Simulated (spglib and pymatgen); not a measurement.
# Sc₃FeC₄ in Immm

Space group Immm (No. 71); a = 3.4430 Å, b = 4.3860 Å, c = 11.9121 Å, α = β = γ = 90.00°

```tsv
atom	site	symmetry	x	y	z
Sc	2d	mmm	0.0000	0.5000	0.0000
Sc	4i	mm2	0.0000	0.0000	0.1885
Fe	2b	mmm	0.5000	0.0000	0.0000
C	8l	m..	0.0000	0.1668	0.3763
```

In the conventional cell, repeated periodically, the Sc atom at (0.0000, 0.5000, 0.0000) of the first cell is replaced by Y; no atom relaxes.

Problem. Which space group has the crystal after this change?

Solution. Orthorhombic, point group mmm (order 8, from 8), Pearson symbol oP16. Sites in one of the equivalent settings:

Space group Pmmm (No. 47); a = 3.4430 Å, b = 4.3860 Å, c = 11.9121 Å, α = β = γ = 90.00°

| atom | site | symmetry | x | y | z |
|---|---|---|---|---|---|
| Y | 1e | mmm | 0.0000 | 0.5000 | 0.0000 |
| Sc | 2t | mm2 | 0.5000 | 0.5000 | 0.3115 |
| Sc | 2q | mm2 | 0.0000 | 0.0000 | 0.1885 |
| Fe | 1b | mmm | 0.5000 | 0.0000 | 0.0000 |
| C | 4v | m.. | 0.5000 | 0.3332 | 0.1237 |
| C | 4u | m.. | 0.0000 | 0.1668 | 0.3763 |
| Sc | 1d | mmm | 0.5000 | 0.0000 | 0.5000 |
| Fe | 1g | mmm | 0.0000 | 0.5000 | 0.5000 |

Coordinates from mp-3155 of the Materials Project (computed, not measured). Analysis: spglib and pymatgen, 0.01 Å.
